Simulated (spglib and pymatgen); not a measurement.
Data:

```xyz
10
Lattice="5.4640 0.0000 0.0000 0.0000 2.7292 6.2456 0.0000 -2.7292 6.2456" Properties=species:S:1:pos:R:3 pbc="T T T"
Ba     2.7320     0.0000     6.2102
Ba     0.0000     0.0000    12.4614
Fe     4.1186    -1.3455     9.3841
Fe     1.3454     1.3455     9.3841
Fe     1.3454    -1.3455     9.3841
Fe     4.1186     1.3455     9.3841
P      0.0000     0.0000     8.2784
P      0.0000     0.0000     4.2031
P      2.7320     0.0000    10.4368
As     2.7320     0.0000     1.8898
```

### Question
Find the space group, the conventional cell and the occupied Wyckoff positions.

### Answer
Orthorhombic, point group mm2, Pearson symbol oS20; the primitive cell holds 10 atoms. Sites, in one of the equivalent choices of origin:

Space group Amm2 (No. 38); a = 5.4640 Å, b = 5.4584 Å, c = 12.4911 Å, α = β = γ = 90.00°

| atom | site | symmetry | x | y | z |
|---|---|---|---|---|---|
| Ba | 2b | mm2 | 0.5000 | 0.5000 | 0.0028 |
| Ba | 2a | mm2 | 0.0000 | 0.0000 | 0.0024 |
| Fe | 8f | 1 | 0.2462 | 0.2465 | 0.2487 |
| P | 2a | mm2 | 0.0000 | 0.0000 | 0.3373 |
| P | 2a | mm2 | 0.0000 | 0.0000 | 0.6635 |
| P | 2b | mm2 | 0.5000 | 0.5000 | 0.6645 |
| As | 2b | mm2 | 0.5000 | 0.5000 | 0.3487 |

Structure: Materials Project mp-1228429, relaxed with DFT. (spglib and pymatgen; tolerance 0.01 Å.)
